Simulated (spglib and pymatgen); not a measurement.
Space group Cc (No. 9); a = 18.4053 Å, b = 7.3489 Å, c = 10.8746 Å, α = γ = 90.00°, β = 93.24°

```json
[
 {"atom": "Li", "site": "4a", "symmetry": "1", "x": "0.1456", "y": "0.6730", "z": "0.4124"},
 {"atom": "Li", "site": "4a", "symmetry": "1", "x": "0.4336", "y": "0.3494", "z": "0.3356"},
 {"atom": "Li", "site": "4a", "symmetry": "1", "x": "0.0042", "y": "0.3137", "z": "0.1977"},
 {"atom": "Li", "site": "4a", "symmetry": "1", "x": "0.2875", "y": "0.6714", "z": "0.1149"},
 {"atom": "Mn", "site": "4a", "symmetry": "1", "x": "0.2173", "y": "0.1471", "z": "0.2590"},
 {"atom": "Sn", "site": "4a", "symmetry": "1", "x": "0.3592", "y": "0.1691", "z": "0.9701"},
 {"atom": "Sn", "site": "4a", "symmetry": "1", "x": "0.0765", "y": "0.1559", "z": "0.5383"},
 {"atom": "Se", "site": "4a", "symmetry": "1", "x": "0.4703", "y": "0.1610", "z": "0.1355"},
 {"atom": "Se", "site": "4a", "symmetry": "1", "x": "0.1158", "y": "0.3346", "z": "0.3500"},
 {"atom": "Se", "site": "4a", "symmetry": "1", "x": "0.1788", "y": "0.1763", "z": "0.7088"},
 {"atom": "Se", "site": "4a", "symmetry": "1", "x": "0.3929", "y": "0.6666", "z": "0.2784"},
 {"atom": "Se", "site": "4a", "symmetry": "1", "x": "0.2545", "y": "0.3294", "z": "0.0733"},
 {"atom": "Se", "site": "4a", "symmetry": "1", "x": "0.3247", "y": "0.1611", "z": "0.4165"},
 {"atom": "Se", "site": "4a", "symmetry": "1", "x": "0.0369", "y": "0.1681", "z": "0.9977"}
]
```

Problem. Do the factor-group analysis of the Γ-point phonons.

Solution. Point group m, 28 atoms in the primitive cell, 84 modes. Γ = 42A' + 42A''. Acoustic: 2A' + A''. IR active: 40A' + 41A''. Raman active: 40A' + 41A''. Silent: none. (Labels as in phonopy's character tables, standard setting.)

The structure is the DFT-relaxed one (GGA, GGA+U or r2SCAN) of Materials Project entry mp-1192737. Analysis: spglib and pymatgen, 0.01 Å.
